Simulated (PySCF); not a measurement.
ClGeH₃Zn, SMILES [Cl][Zn][GeH3]. Atoms are numbered in the order given.

```xyz
6

Zn     0.0000     0.0000    -0.5974
Cl     0.0000     0.0000    -2.7301
Ge     0.0000     0.0000     1.7900
H      1.2465     0.7197     2.3506
H     -1.2465     0.7197     2.3506
H      0.0000    -1.4394     2.3506
```

Geometry optimised at B3LYP-D3(BJ)/def2-SVP. The structure was generated by enumeration; whether it is a known compound was not checked.

Method: PBE/def2-TZVPD (PySCF).

Isolated molecule, no solvent.

Computed frontier levels, gap, dipole moment and polarisability:
```
Quantity                                                                                                         Value
---------------------------------------------------------------------------------------------  -----------------------
highest occupied level                                                                                        -7.27 eV
lowest empty level                                                                                            -1.86 eV
orbital gap                                                                                                    5.41 eV
dipole moment                                                                                                   2.17 D
quadrupole, principal values (traceless, Buckingham form, about the centre of nuclear charge)   -10.18, 5.09, 5.09 D·Å
mean static polarisability                                                                       81.3 bohr³ (12.05 Å³)
polarisability, principal values                                                               64.1, 64.1, 115.8 bohr³
```
